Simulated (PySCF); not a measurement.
Gas-phase reaction: C2H4 + 2 CO → O2 + 2 C2H2 (acetylene)

Computed with PySCF and rigid-rotor harmonic-oscillator thermochemistry at 1 bar. Table values come from the NASA 1993 polynomials. † marks an energy on the PBE0/def2-TZVP geometry and frequencies. Open shells (unrestricted): O2 (multiplicity 3); the rest are closed-shell singlets.

ωB97M-V/def2-TZVP† gives ΔH°(298 K) = 633.2 kJ.

Q: What does PBE0/def2-QZVP† give, and where does the table lie?

A: PBE0/def2-QZVP†: 585.3 kJ. Table: 625.0 kJ.
